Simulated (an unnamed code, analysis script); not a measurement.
**CrBr2: spin spirals and exchange**

Aim: the energy of CrBr2 as its moments wind into spirals of wavevector q.

Calculated with the unnamed code; PBE with U = 3.5 eV on Cr d, PAW set soft_2.

### 1. Starting point

Symmetry: C2/m, No. 12, monoclinic system. The conventional cell has a = 7.489 Å, b = 3.662 Å, c = 6.507 Å, α = 90.00°, β = 96.41°, γ = 90.00°. Nearest to Cr lie 6 Br at 2.55 to 3.20 Å. Nearest to Br lie 3 Cr at 2.55 to 3.20 Å. Farther neighbours and most contacts between anions are not listed.

The cell comes from the Materials Project, a database of computed structures, and the real compound, where it exists, may take another one.

### 2. Two spin channels first

First a free collinear run, to see which state the typed moments lead to.

input.yaml

```yaml
crystal:
  lattice:
    - [3.744669, -1.831055, 0.0]
    - [3.744669, 1.831055, 0.0]
    - [-0.726847, 0.0, 6.465946]
  atoms:
    - { symbol: Cr, position: [0.0, 0.0, 0.0], spin: 3.0 }
    - { symbol: Br, position: [0.645774, 0.645774, 0.233228] }
    - { symbol: Br, position: [0.354226, 0.354226, 0.766772] }
magnetization:
  spin_polarized: true
kpoints:
  mp_grid: { grid: [8, 8, 4] }
hamiltonian:
  xc: pbe
  hubbard: { sites: [{ species: Cr, l: d, u_eff: 3.5 }] }
scf:
  occupations: { method: fermi_dirac, width: 0.05 }
  max_iter: 120
  convergence: { dr2_threshold: 1.0e-08 }
output:
  write_density: true
  write_potential: true
  elf: true
  volumetric_format: npy
```

Command:

```bash
dft run input.yaml --threads 1 --pin off --max-ram 2048MiB --backend cpu --events-out ev --progress --plain --runs-dir out
```

Numbers of over 12 decimals in the logs are rounded to 6 here.

The program printed:

```text
Cr: projections on atomic orbitals take those of the free atom [Ne] 3s2 3p6 3d5 4s1, of charge +0.00 (hamiltonian.pseudopotentials.projection_atoms); the dataset's partial waves leave at most 7.0e-7 of an orbital's norm unspanned inside its sphere
Br: projections on atomic orbitals take those of the free atom [Ar 3d10] 4s2 4p5, of charge +0.00 (hamiltonian.pseudopotentials.projection_atoms); the dataset's partial waves leave at most 2.8e-6 of an orbital's norm unspanned inside its sphere
Engine: dft, aarch64-unknown-linux-gnu
Pseudopotentials: kind: paw
Pseudopotential: Cr, paw, valence charge 14, recommended cutoff 420 eV (normal), Cr.paw
Pseudopotential: Br, paw, valence charge 7, recommended cutoff 420 eV (normal), Br.paw
Functional definition: PBE
  parameter kappa = 0.804
  parameter beta = 0.066725
  exchange = pbe_x(kappa = kappa, mu = beta*pi^2/3)
  correlation = pbe_c(beta = beta)
Crystal: 3 atoms, lattice volume = 88.670 Å³
Basis set: ecut = 420 eV, 1723 PW (Γ)
Bands: 20, of which v1, the nominal top of the filled ones, is band 14 counted from 1 (13 counted from 0)
Symmetry: 4 space group operations
Space group: C2/m (ITA 12), of the structure as read, at distance tolerance 4.5e-5 Å
Magnetic group: BNS 12.58 (UNI 65), of the structure as read, at distance tolerance 4.5e-5 Å
k-points: 78 of 256
Non-local potential: Cr, projectors of the file, l = 0: 3, l = 1: 2, l = 2: 3, l = 3: 1
Non-local potential: Br, projectors of the file, l = 0: 2, l = 1: 2, l = 2: 2
PAW form: soft (Blöchl's): semilocal exchange-correlation on the pseudo side does not see the compensation charge
PAW one-centre angular grid: Cr, 590 points (default); XC on 64 Gauss nodes
PAW one-centre angular grid: Br, 110 points (default); XC on 64 Gauss nodes
Initial density: superposition of atomic densities (chi_scale 0.1, normalization cell, long waves kept (reshape's long-wave potential 0.18 eV rms))
Starting moments: Σ|m| = 3 μB on 1 of 3 sites
Initial wavefunctions: pseudopotential atomic-orbital guess
Functional: x = pbe(κ = 0.804, μ = 0.219515), c = pbe(β = 0.066725)
SCF iter   1: F=—  HF=-8945.364264 eV  |F-HF|=—  |Δ(HF+E_count)|=         —  Δρ=7.55e-2 (↑7.55e-2 ↓2.03e-2)  dr2=1.07e1  dr2_m=1.16e0  M=4.000 μB ∫|m|=4.548 μB  β_m=1.00  ethr=3.10e-3  ⟨swp⟩=6.2  Hψ=15352  notcnv=0
preconditioner: auto → Resta (q_TF=auto, 2.251 Å⁻¹)  ε∞=4.9  [insulator: Δε(μ)=0.130 eV  Ē_g=8.958 eV  σ=0.050 eV  W_gap=0.57  n_scr=22 (ndim 8)  ℏωp=17.6 eV  f_vac=0.077  D(μ)=0.25/eV (n_scr^D=0)  ε∞_Penn≈4.9]
spin=Collinear: Resta preconditioning applied to the charge; magnetization (m = ρ↑ − ρ↓) channel mixes plain (no charge-response kernel on spin).
SCF iter   2: F=—  HF=-8944.210912 eV  |F-HF|=—  |Δ(HF+E_count)|=    1.15e0  Δρ=1.72e-2 (↑1.72e-2 ↓8.40e-3)  dr2=7.43e-1  dr2_m=5.20e-2  M=4.000 μB ∫|m|=4.501 μB  β_m=1.00  ethr=3.10e-3  ⟨swp⟩=3.0  Hψ=7892  notcnv=0  defer=152
SCF iter   3: F=—  HF=-8944.583655 eV  |F-HF|=—  |Δ(HF+E_count)|=   3.73e-1  Δρ=1.04e-2 (↑1.04e-2 ↓6.35e-3)  dr2=2.80e-1  dr2_m=5.36e-3  M=4.000 μB ∫|m|=4.480 μB  β_m=1.00  ethr=2.65e-3  ⟨swp⟩=2.0  Hψ=4242  notcnv=0  defer=152
SCF iter   4: F=—  HF=-8944.738435 eV  |F-HF|=—  |Δ(HF+E_count)|=   1.55e-1  Δρ=2.99e-3 (↑2.99e-3 ↓1.69e-3)  dr2=1.61e-2  dr2_m=1.13e-3  M=4.000 μB ∫|m|=4.469 μB  β_m=0.30  ethr=1.00e-3  ⟨swp⟩=2.2  Hψ=5935  notcnv=0  defer=152
Mixer restart at iter 4: flushing history
spin-set hold released at iteration 4 (site moments contracting): the magnetisation degrees of freedom join the quasi-Newton model from the next iteration; the mixer history was flushed
SCF iter   5: F=—  HF=-8944.843281 eV  |F-HF|=—  |Δ(HF+E_count)|=   1.05e-1  Δρ=2.87e-3 (↑2.87e-3 ↓1.38e-3)  dr2=1.72e-2  dr2_m=8.30e-4  M=4.000 μB ∫|m|=4.431 μB  β_m=0.65  ethr=5.76e-5  ⟨swp⟩=2.3  Hψ=5620  notcnv=0  defer=152
SCF iter   6: F=—  HF=-8944.975477 eV  |F-HF|=—  |Δ(HF+E_count)|=   1.32e-1  Δρ=3.71e-3 (↑3.71e-3 ↓1.32e-3)  dr2=1.44e-2  dr2_m=1.75e-3  M=4.000 μB ∫|m|=4.371 μB  β_m=0.58  ethr=5.76e-5  ⟨swp⟩=2.4  Hψ=6008  notcnv=0  defer=152
SCF iter   7: F=—  HF=-8944.974219 eV  |F-HF|=—  |Δ(HF+E_count)|=   1.26e-3  Δρ=9.11e-4 (↑9.11e-4 ↓4.69e-4)  dr2=6.09e-4  dr2_m=2.98e-4  M=4.000 μB ∫|m|=4.337 μB  β_m=0.79  ethr=5.14e-5  ⟨swp⟩=2.0  Hψ=6363  notcnv=0  defer=152
SCF iter   8: F=—  HF=-8944.975364 eV  |F-HF|=—  |Δ(HF+E_count)|=   1.15e-3  Δρ=2.57e-4 (↑2.57e-4 ↓1.64e-4)  dr2=4.37e-5  dr2_m=3.07e-5  M=4.000 μB ∫|m|=4.322 μB  β_m=0.90  ethr=2.17e-6  ⟨swp⟩=2.0  Hψ=4716  notcnv=0  defer=152
SCF iter   9: F=—  HF=-8944.975504 eV  |F-HF|=—  |Δ(HF+E_count)|=   1.39e-4  Δρ=6.80e-5 (↑6.80e-5 ↓1.96e-5)  dr2=3.23e-6  dr2_m=1.21e-6  M=4.000 μB ∫|m|=4.314 μB  β_m=0.95  ethr=1.56e-7  ⟨swp⟩=2.1  Hψ=5079  notcnv=0  defer=152
SCF iter  10: F=—  HF=-8944.975507 eV  |F-HF|=—  |Δ(HF+E_count)|=   3.51e-6  Δρ=1.30e-5 (↑1.30e-5 ↓6.46e-6)  dr2=3.88e-7  dr2_m=1.34e-8  M=4.000 μB ∫|m|=4.314 μB  β_m=0.97  ethr=1.15e-8  ⟨swp⟩=2.0  Hψ=4803  notcnv=0  defer=152
SCF iter  11: F=—  HF=-8944.975508 eV  |F-HF|=—  |Δ(HF+E_count)|=   3.52e-7  Δρ=3.78e-6 (↑3.78e-6 ↓1.71e-6)  dr2=5.08e-8  dr2_m=1.85e-9  M=4.000 μB ∫|m|=4.314 μB  β_m=0.99  ethr=1.39e-9  ⟨swp⟩=2.2  Hψ=4560  notcnv=0  defer=152
SCF iter  12: F=—  HF=-8944.975508 eV  |F-HF|=—  |Δ(HF+E_count)|=   5.47e-8  Δρ=2.95e-6 (↑2.95e-6 ↓7.67e-7)  dr2=1.28e-8  dr2_m=1.23e-9  M=4.000 μB ∫|m|=4.314 μB  β_m=0.99  ethr=3.57e-11  ⟨swp⟩=7.3  Hψ=10478  notcnv=0
SCF iter  13: F=-8944.975508 eV  HF=-8944.975508 eV  |F-HF|=1.46e-11  |Δ(HF+E_count)|=   4.81e-9  Δρ=1.65e-7 (↑1.15e-7 ↓1.65e-7)  dr2=1.10e-10  dr2_m=2.14e-12  M=4.000 μB ∫|m|=4.314 μB  ethr=3.57e-11  ⟨swp⟩=2.5  Hψ=7112  notcnv=0
SCF 1 converged in 13 iterations: F = -8944.975508 eV  dr2 = 1.10e-10
  greatest PAW one-centre occupation: 1.000 electrons in one spin orbital (limit 2), on the Cr atom at site 0 (counted from 0), in its partial waves of l = 0
SCF converged after 13 iterations
Magnetization: 4.0000 μB (16.0000 up, 12.0000 down)
Absolute magnetization: 4.3105 μB (∫|ρ↑−ρ↓|, with the PAW one-centre terms)
Spin contamination: 0.0513 ħ² per cell (⟨S²⟩ above its minimum at these occupations)
Per-site moments (μB) at R_I (Å): [(3.590349, 1.049847), (-0.050443, 1.049847), (-0.050443, 1.049847)]
Free energy (F): -8944.975508 eV
Harris-Foulkes:  -8944.975508 eV  (|F-HF|=1.46e-11)
Internal energy: -8944.975508 eV  (E = F + TS)
E sigma→0 (E₀):  -8944.975508 eV
Fermi energy:    4.431191 eV
--- Per-component energies (eV) ---
  E_band       = -383.349004
  E_kinetic    = 606.875003
  E_local      = -3153.941949  (includes V_loc(G=0)·N_el)
  E_nonlocal   = 226.668251
  E_hartree    = 1297.014334
  E_xc         = -665.596052
  E_vxc        = -381.040221  (∫ρ·V_xc dr)
  E_hubbard    = 0.959709  (on-site DFT+U / exact-exchange correction)
  E_vhub       = -6.192429  (the Hubbard potential's part of the band-sum identity)
  E_paw        = -5693.618839  (= ΣΔE_a)
  E_vpaw       = -269.747081  (= ΣTr[D̂ρ^β])
  E_aug_tail   = 0.000351  (compensation charges beyond the density's cutoff)
  E_ewald      = -1563.336315
  E_smearing   = -0.000000  (= −TS)
  E_closure    = 0.000000  (closes the sum)
  Σ components = -8944.975508   (vs F -8944.975508, Δ=0.00e0)
--- Band table (eV; the first three rows and the last of 156) ---
  k-point 0 ↑: bands = [... 10 lower, 1.5892, 2.0336, 2.3464, 2.3605, 2.4473, 3.5345, 5.8087, 7.1755, ... 2 higher]
  k-point 1 ↑: bands = [... 10 lower, 1.5891, 1.8613, 2.1957, 2.3164, 2.3334, 3.5674, 5.8464, 7.7340, ... 2 higher]
  k-point 2 ↑: bands = [... 10 lower, 1.4487, 1.5891, 2.1367, 2.2862, 2.3017, 3.5958, 5.8841, 8.4688, ... 2 higher]
  k-point 77 ↓: bands = [... 10 lower, 1.9549, 2.0256, 7.3709, 7.9342, 8.8280, 8.8377, 9.1018, 9.3537, ... 2 higher]
Occupation matrices written to <dir>
```

The job ended after 22 s (1 thread of Arm Neoverse V2, shared host; peak memory 0.51 GiB).

In the SCF lines HF is the Harris–Foulkes energy and dr2 the Hartree energy of the density residual, in eV; the loop may stop once dr2 is under the threshold and the program's other checks hold. Hψ counts applications of the Hamiltonian.

Spin moment in the atom's sphere by atom:

| atom | spin moment in the atom's sphere (μB) |
| --- | --- |
| Cr1 | 3.59 |
| Br2 | -0.05 |
| Br3 | -0.05 |

Tables count atoms from 1; parts of the log count from 0.

The run ends ferromagnetic, with a net moment of 4 μB a cell. With one Cr atom carrying the moment, parallel order of its images is forced by the cell, not found.

Spin density in the ac plane of the conventional cell at fractional y = 0.000, with atoms of Cr and Br within 0.2 Å of it.

Ten even steps from '0' (0.0 e/Å³) to '9' (4.8 e/Å³), each cell a mean:
```
730000000000000000026
210000000000000000012
000000000000000000000
000000000000000000000
000000000000000000000
000000000000000000000
000000000000000000000
000000000000000000000
000000000000000000000
000000000000000000000
000000000000000000000
000000000000000000000
000000000000000000000
000000000000000000000
000000000000000000000
100000000000000000000
420000000000000000013
941000000000000000027
```
Columns run along a (7.5 Å), rows up along c (6.5 Å), edges of the conventional cell, whose origin can differ from the input's. Atoms in or near the plane, at fractional coordinates: Cr at (0.00, 0.00), Br at (0.65, 0.23), Br at (0.35, 0.77).

Valence density in the ac plane of the conventional cell at fractional y = 0.000, with atoms of Cr and Br within 0.2 Å of it. It is the smooth field of the valence electrons, not physical close to the nuclei.

Ten steps, logarithmic in the rise over the least value, from '0' (0 e/Å³) to '9' (19 e/Å³), each cell a mean:
```
973101112110000000268
641112333211000000146
210013434321000000112
000123323431000000000
000123323421000000000
000023444320000000000
000012333210000000000
000001111000000000000
000000000000000000000
000000000000001000000
000000000001122210000
000000000012333321000
000000000013433431000
000000000023312431000
111000000023333421001
431100000013343321113
863100000012222110147
984100000011111000269
```
Columns run along a (7.5 Å), rows up along c (6.5 Å), edges of the conventional cell, whose origin can differ from the input's. Atoms in or near the plane, at fractional coordinates: Cr at (0.00, 0.00), Br at (0.65, 0.23), Br at (0.35, 0.77).

ELF in the ac plane of the conventional cell at fractional y = 0.000, with atoms of Cr and Br within 0.2 Å of it. It is the smooth field of the valence electrons, not physical close to the nuclei.

Ten even steps from '0' (0.00) to '9' (0.92), each cell a mean:
```
973113666521111001269
642137888863100001146
211279855885100000112
111489401786200000111
001599402896200000000
001589868985100000000
001479999973000000000
000147888630000000000
000012444200011100000
000000000002577531000
000000000037899874100
000000000269999996200
000000000489734897300
000000001488401797200
111100001478513896211
431100000268878973123
873100000136788741147
984111122112454311269
```
Columns run along a (7.5 Å), rows up along c (6.5 Å), edges of the conventional cell, whose origin can differ from the input's. Atoms in or near the plane, at fractional coordinates: Cr at (0.00, 0.00), Br at (0.65, 0.23), Br at (0.35, 0.77).

Each spiral starts from these moments, tilted 90° from the rotation axis z (a flat spiral), and is free to relax. Spin–orbit coupling is switched off, so the energy does not depend on how the axis lies in the crystal. The folder named start holds the saved collinear state, from which each run begins.

### 3. q = (0, 0, 0)

The reference is the same input at q = 0, so that basis and exchange-correlation form match those at other q. Every q is chosen so that q/2 is a mesh vector: every spiral then samples the k-points of q = 0, and much mesh noise cancels.

input.yaml, the sections that differ from step 2:

```yaml
crystal:
  lattice:
    - [3.744669, -1.831055, 0.0]
    - [3.744669, 1.831055, 0.0]
    - [-0.726847, 0.0, 6.465946]
  atoms:
    - { symbol: Cr, position: [0.0, 0.0, 0.0], spin: 3.59, spin_axis: [1.0, 0.0, 0.0] }
    - { symbol: Br, position: [0.645774, 0.645774, 0.233228] }
    - { symbol: Br, position: [0.354226, 0.354226, 0.766772] }
basis:
  ecutwfc: 420.0
magnetization:
  noncollinear: true
  spin_spiral: { q: [0.0, 0.0, 0.0] }
checkpoint:
  read: start
# kpoints, hamiltonian, scf: as in step 2
# output: removed
```

The program printed:

```text
Warning: magnetization.spin_spiral: disabling space-group detection — beside a Hubbard shell, its report or a lock it is not worked out which of the operations that keep the spiral keep those too, and one that does not would average them into another order's, and files of the run's orbitals state none, so no spatial operation reduces the k-mesh or symmetrises the density; of a planar spiral with no Hubbard correction or report and no files of its own orbitals, on a mesh that holds points beside their negatives, k and −k, whose spinors are each other's conjugates with the components exchanged, are solved as one point, and the moment along z is held at nought; [rest of the remark cut]
Warning: checkpoint.read: spin treatment differs: saved collinear, current noncollinear; the saved charge density seeds this run and the saved magnetisation is carried along the axis that this deck's starting moments share; the saved density holds an absolute magnetisation of 4.3e0 μB; saved orbitals are not carried; the saved PAW projector densities are carried along that axis; the saved DFT+U occupations are carried along that axis
Warning: checkpoint.read: magnetization.spin_spiral differs: saved none, current q = [0, 0, 0]; the saved state is no spin spiral's: the SCF starts from none of its orbitals and from its density, each atom's moment turned about z as a whole to its place on this deck's spiral. A spiral's own state at q: [0, 0, 0] serves better
[...]
Crystal: 3 atoms, lattice volume = 88.670 Å³
Basis set: ecut = 420 eV, 1723 PW (Γ)
Bands: 36, of which v1, the nominal top of the filled ones, is band 28 counted from 1 (27 counted from 0)
Symmetry: 1 space group operations
k-points: 256
Spin spiral: q = (0, 0, 0) of the reciprocal vectors; moments are told in the frame that turns with it, a site's in that at the site
[...]
Starting moments: Σ|m| = 3.59 μB on 1 of 3 sites; this step starts from the density that it was given
[...]
iter 1 solved again at ethr=3.82e-7 eV; its pass at ethr=3.10e-3 eV (dr2=1.07e-4 eV) is discarded
SCF iter   1: F=—  HF=-8944.975538 eV  |F-HF|=—  |Δ(HF+E_count)|=         —  Δρ=6.98e-7  dr2=4.84e-10  dr2_m=1.87e-11  ethr=3.82e-7  |M|=4.00e0 ∫|m|=4.31e0 μB  |m|>n=0.0e0 m-floor=0.0e0 τ_xc=6.4e-14 mc-row=0.0e0  β_m=0.30  ⟨swp⟩=3.9  Hψ=68181  notcnv=0
eigensolver tolerance schedule: the retry pair's looser diagonalisation over-reported the residual by 220875.82 of it (diagonalisation noise at an unbounded share of the residual, at the tolerance the schedule requests for it); recorded, not acted on — ethr = c·dr2/N_el stays at c = 1.0e-1
[...]
spin=Noncollinear: Resta preconditioning applied to the charge; magnetization (m_x, m_y, m_z) channels mix plain (no charge-response kernel on spin).
SCF iter   2: F=—  HF=-8944.975508 eV  |F-HF|=—  |Δ(HF+E_count)|=   3.01e-5  Δρ=5.42e-7  dr2=3.81e-10  dr2_m=6.07e-12  ethr=1.73e-12  |M|=4.00e0 ∫|m|=4.31e0 μB  |m|>n=0.0e0 m-floor=0.0e0 τ_xc=8.3e-9 mc-row=0.0e0  β_m=0.26  ⟨swp⟩=5.0  Hψ=34565  notcnv=0
SCF iter   3: F=-8944.975508 eV  HF=-8944.975508 eV  |F-HF|=7.46e-11  |Δ(HF+E_count)|=  3.46e-11  Δρ=3.44e-7  dr2=1.67e-10  dr2_m=2.67e-12  ethr=1.36e-12  |M|=4.00e0 ∫|m|=4.31e0 μB  |m|>n=0.0e0 m-floor=0.0e0 τ_xc=2.5e-9 mc-row=0.0e0  ⟨swp⟩=1.0  Hψ=19456  notcnv=0
SCF 1 converged in 3 iterations: F = -8944.975508 eV  dr2 = 1.67e-10
[...]
SCF converged after 3 iterations
Magnetization: |M| = 4.0000 μB,  M = (+4.0000, +0.0000, -0.0000) μB
Absolute magnetization: 4.3105 μB (∫|m|, with the PAW one-centre terms)
  site 0: m = (+3.5903, +0.0000, +0.0000) μB, |m| = 3.5903 μB  (R = 1.05 Å)
  site 1: m = (-0.0504, +0.0000, -0.0000) μB, |m| = 0.0504 μB  (R = 1.05 Å)
  site 2: m = (-0.0504, +0.0000, -0.0000) μB, |m| = 0.0504 μB  (R = 1.05 Å)
Free energy (F): -8944.975508 eV
[...]
Internal energy: -8944.975508 eV  (E = F + TS)
E sigma→0 (E₀):  -8944.975508 eV
Fermi energy:    4.431189 eV
[...]
```

Wall time 2.3 min (1 thread); peak memory 1.7 GiB.

The largest moment is 3.59 μB, against 3.59 μB in the collinear run.

### 4. q = (-0.75, -0.25, 0)

Only q changes. The cell stays that of the crystal, since the generalised Bloch theorem carries the rotation from cell to cell.

input.yaml, as its differences from that of step 3:

```diff
@@ -22,3 +22,3 @@
   noncollinear: true
-  spin_spiral: { q: [0.0, 0.0, 0.0] }
+  spin_spiral: { q: [-0.75, -0.25, 0.0] }
 checkpoint:
```

The program printed:

```text
[...]
Crystal: 3 atoms, lattice volume = 88.670 Å³
Basis set: ecut = 420 eV, 1723 PW (Γ)
Bands: 36, of which v1, the nominal top of the filled ones, is band 28 counted from 1 (27 counted from 0)
Symmetry: 1 space group operations
k-points: 256
[...]
SCF iter   7: F=-8944.977136 eV  HF=-8944.977136 eV  |F-HF|=9.71e-10  |Δ(HF+E_count)|=   2.19e-7  Δρ=4.25e-6  dr2=8.99e-9  dr2_m=4.19e-9  ethr=3.57e-11  |M|=3.50e0 ∫|m|=4.28e0 μB  |m|>n=0.0e0 m-floor=0.0e0 τ_xc=4.4e-2 mc-row=0.0e0  ⟨swp⟩=2.0  Hψ=33280  notcnv=0
SCF 1 converged in 7 iterations: F = -8944.977136 eV  dr2 = 8.99e-9
[...]
SCF converged after 7 iterations
Magnetization: |M| = 3.5049 μB,  M = (+3.5049, +0.0000, -0.0000) μB
Absolute magnetization: 4.2721 μB (∫|m|, with the PAW one-centre terms)
  site 0: m = (+3.5768, +0.0000, -0.0000) μB, |m| = 3.5768 μB  (R = 1.05 Å)
  site 1: m = (-0.0056, -0.0072, +0.0000) μB, |m| = 0.0091 μB  (R = 1.05 Å)
  site 2: m = (-0.0056, +0.0072, +0.0000) μB, |m| = 0.0091 μB  (R = 1.05 Å)
Free energy (F): -8944.977136 eV
[...]
Internal energy: -8944.977136 eV  (E = F + TS)
E sigma→0 (E₀):  -8944.977136 eV
Fermi energy:    4.334680 eV
[...]
```

The job ended after 3.6 min (1 thread; peak memory 1.8 GiB).

The energy of the cell lies 1.63 meV below that at q = 0, and the largest moment is 3.58 μB against 3.59 μB.

(Continued in part 2 of 2.)

[Logs and program files are shortened in this print: banners, set-up blocks, solver, clock and traceback lines can be left out without a mark of their own.]

[Logs are printed without paths, hosts, clocks, repeated set-up lines and the standing remarks that a program may print on its own settings, such as how far it seeks lower states.]

[Hosts, paths, dates, database ids (printed as entryN), source tags and the programs' standing remarks are cut or masked in the printed files.]
